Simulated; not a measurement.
A working input for the (001) slab of HgS (parent structure as set up here; 6 atoms in the cell) (DFT, PBE, plane waves, default PAW files):

Input for the program:
```yaml
# HgS
crystal:
  lattice:
    - [4.145000, 0.000000, 0.000000]
    - [-2.072500, 3.589675, 0.000000]
    - [0.000000, 0.000000, 23.913400]
  atoms:
    - { symbol: Hg, position: [0.719800, 0.000000, 0.533090] }
    - { symbol: Hg, position: [0.000000, 0.719800, 0.400725] }
    - { symbol: Hg, position: [0.280200, 0.280200, 0.665460] }
    - { symbol: S, position: [0.488900, 0.000000, 0.334540] }
    - { symbol: S, position: [1.000000, 0.488900, 0.599275] }
    - { symbol: S, position: [0.511100, 0.511100, 0.466910] }
kpoints:
  mp_grid:
    grid: [6, 6, 1]
hamiltonian:
  xc: pbe
  pseudopotentials:
    kind: paw
efield:
  axis: 3
  dipole_correction: true
scf:
  occupations:
    method: gaussian
    width: 0.136
output:
  forces: true
  eigenvalues: true
```

The run converged in 10 iterations: free energy E − TS (on the zero of these files) -44144.7826 eV; Fermi level (on the code's own zero) 0.17 eV; largest force (vector length) 1.361 eV/Å. Each of these slips is then made, one at a time:

(1)
```diff
-    width: 0.136
+    width: 1.0
```

(2)
```diff
-kpoints:
-  mp_grid:
-    grid: [6, 6, 1]
```

**Question.** What happens in each case?

**Answer.** 
(1) A smearing width that is far too large. The run converged in 8 iterations without an error; against the sound input the free energy falls by 161 meV/atom and the largest force goes from 1.361 to 1.552 eV/Å.

(2) No k-points given. The program stopped before any SCF iteration, with the message: Error: YAML parse error: missing field `kpoints`.

The starting cell was generated: these elements placed on a structure prototype, without a prior relaxation; it need not be a known phase or ordering of this composition. The slab is cut from that crystal, and its faces are unrelaxed. Spin polarisation is off, though cut faces can carry moments; the slab shows no gap. In the base run, forces exceed 1 eV/Å.

Left out of this page: 2 runs of the series outside the window shown, repeating another row's setting, or not comparable; 2 runs of the series stopped by limits of time or memory.
